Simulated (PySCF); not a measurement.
Gas-phase reaction: InCl₂ + H = InHCl₂

Method: PySCF energies plus ideal-gas RRHO corrections (1 bar). † marks an energy on the PBE0/def2-TZVP geometry and frequencies. MP2 and CCSD(T) freeze the core. Open shells (unrestricted): InCl₂ (multiplicity 2), H (multiplicity 2); the rest are closed-shell singlets. B3LYP is the form with VWN-RPA correlation. In: scalar-relativistic def2 core potential, no spin-orbit coupling. InCl₂, InHCl₂: computed as isolated molecules; such fragments, hydroxides, amides, oligomers or adducts are transient or little studied in the gas. MP2 isn't extrapolated to the basis-set limit; its ΔH°(298 K) is -261.6 kJ in def2-SVP and -274.8 kJ in def2-TZVPP. CCSD(T) isn't extrapolated to the basis-set limit; its ΔH°(298 K) is -272.1 kJ in def2-SVP and -284.5 kJ in def2-TZVPP. The harmonic model lacks anharmonicity and excited electronic states, which grow with temperature; levels with a mode under 35 cm⁻¹ are left out. Soft modes under 120 cm⁻¹ make the harmonic entropy rough for InCl₂, InHCl₂.

ΔH° and ΔS° at 298 K: B3LYP/def2-TZVP† -267 kJ, -115 J/K; BLYP/def2-TZVP† -254 kJ, -115 J/K; CCSD(T)/def2-SVP† -272 kJ, -115 J/K; MP2/def2-TZVPP† -275 kJ, -115 J/K.

Q: With the heat capacities included, give log10 K (1 bar) at 500, 600, 800, 1000, 1200 K from B3LYP/def2-TZVP†, BLYP/def2-TZVP†, CCSD(T)/def2-SVP†, MP2/def2-TZVPP†.

A: 
```json
[
 {"T (K)": "500", "B3LYP/def2-TZVP†": "21.8", "BLYP/def2-TZVP†": "20.4", "CCSD(T)/def2-SVP†": "22.4", "MP2/def2-TZVPP†": "22.6"},
 {"T (K)": "600", "B3LYP/def2-TZVP†": "17.1", "BLYP/def2-TZVP†": "16.0", "CCSD(T)/def2-SVP†": "17.6", "MP2/def2-TZVPP†": "17.8"},
 {"T (K)": "800", "B3LYP/def2-TZVP†": "11.3", "BLYP/def2-TZVP†": "10.4", "CCSD(T)/def2-SVP†": "11.6", "MP2/def2-TZVPP†": "11.8"},
 {"T (K)": "1000", "B3LYP/def2-TZVP†": "7.7", "BLYP/def2-TZVP†": "7.1", "CCSD(T)/def2-SVP†": "8.0", "MP2/def2-TZVPP†": "8.2"},
 {"T (K)": "1200", "B3LYP/def2-TZVP†": "5.4", "BLYP/def2-TZVP†": "4.8", "CCSD(T)/def2-SVP†": "5.6", "MP2/def2-TZVPP†": "5.8"}
]
```
